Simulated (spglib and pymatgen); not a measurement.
# Pr₃Si₃Ni: one structure

Here is the system:

```xyz
7
Lattice="-2.0055 2.1690 9.0616 2.0055 -2.1690 9.0616 2.0055 2.1690 -9.0616" Properties=species:S:1:pos:R:3 pbc="T T T"
Pr     0.0000     0.0000     0.0085
Pr     0.0000     2.1690     5.7103
Pr     2.0055     0.0000     3.2921
Si     0.0000     2.1690     2.4142
Si     2.0055     0.0000     6.5506
Si     0.0000     0.0000     8.0012
Ni     0.0000     0.0000    10.2697
```

Problem. Determine the space group and list the independent atoms.

Solution. Orthorhombic, point group mm2, Pearson symbol oI14; the primitive cell holds 7 atoms. Sites, in one of the equivalent choices of origin:

Space group Imm2 (No. 44); a = 4.011 Å, b = 4.338 Å, c = 18.123 Å, α = 90.00°, β = 90.00°, γ = 90.00°

| atom | site | symmetry | x | y | z |
|---|---|---|---|---|---|
| Pr | 2a | mm2 | 0.0000 | 0.0000 | 0.9995 |
| Pr | 2b | mm2 | 0.5000 | 0.0000 | 0.1849 |
| Pr | 2b | mm2 | 0.0000 | 0.5000 | 0.3184 |
| Si | 2b | mm2 | 0.5000 | 0.0000 | 0.3668 |
| Si | 2b | mm2 | 0.0000 | 0.5000 | 0.1385 |
| Si | 2a | mm2 | 0.0000 | 0.0000 | 0.5585 |
| Ni | 2a | mm2 | 0.0000 | 0.0000 | 0.4333 |

Coordinates from mp-1219833 of the Materials Project (computed, not measured). Analysis: spglib and pymatgen, 0.01 Å.
